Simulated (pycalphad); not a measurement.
CALPHAD calculation (pycalphad, COST 507 light-alloy database (1999)), 1 atm. The database dates from 1999; later assessments differ in places, in temperatures and in the compounds included. Amounts are mole fractions of atoms.

Task: Give the equilibrium state of Zn-19.23Al (at.%) at 417 °C.

Result: liquid, fraction 0.983, with 18.8 Al at.%; fcc, fraction 0.017, with 45.1 Al at.%.

Task: Give the equilibrium state of Zn-19.23Al (at.%) at 167 °C.

Result: hcp (Zn), fraction 0.803, with 0.39 Al at.%; fcc, fraction 0.197, with 95.9 Al at.%.
